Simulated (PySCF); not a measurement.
Gas-phase reaction: AlH + C3H8 → Al(CH3)3

Computed with PySCF and rigid-rotor harmonic-oscillator thermochemistry at 1 bar. † marks an energy on the PBE0/def2-TZVP geometry and frequencies; other levels use their own. MP2 freezes the core. 6-31G* has spherical d functions here. All species are closed-shell singlets. Methyl groups turn as free rotors in Al(CH3)3. MP2 isn't extrapolated to the basis-set limit; its ΔH°(298 K) is -187.5 kJ in def2-SVP and -217.0 kJ in def2-TZVPP. The harmonic model lacks anharmonicity and excited electronic states, which grow with temperature; levels with a mode under 35 cm⁻¹ are left out. Internal rotation in C3H8 is treated as a harmonic vibration of one conformer, which makes the entropy rough.

ΔH° and ΔS° at 298 K: BLYP/def2-TZVP† -187 kJ, -108 J/K; HF/6-31G* -146 kJ, -110 J/K; M06-2X/def2-TZVP† -211 kJ, -108 J/K; MP2/def2-SVP† -187 kJ, -108 J/K.

Problem. With the heat capacities included, give log10 K (1 bar) at 600, 800, 1200, 1400, 1800 K from BLYP/def2-TZVP†, HF/6-31G*, M06-2X/def2-TZVP†, MP2/def2-SVP†.

Solution. 
```tsv
T (K)	BLYP/def2-TZVP†	HF/6-31G*	M06-2X/def2-TZVP†	MP2/def2-SVP†
600	10.7	7.1	12.9	10.8
800	6.8	4.0	8.4	6.8
1200	2.8	0.9	3.9	2.9
1400	1.7	0.1	2.6	1.7
1800	0.2	-1.1	0.9	0.2
```
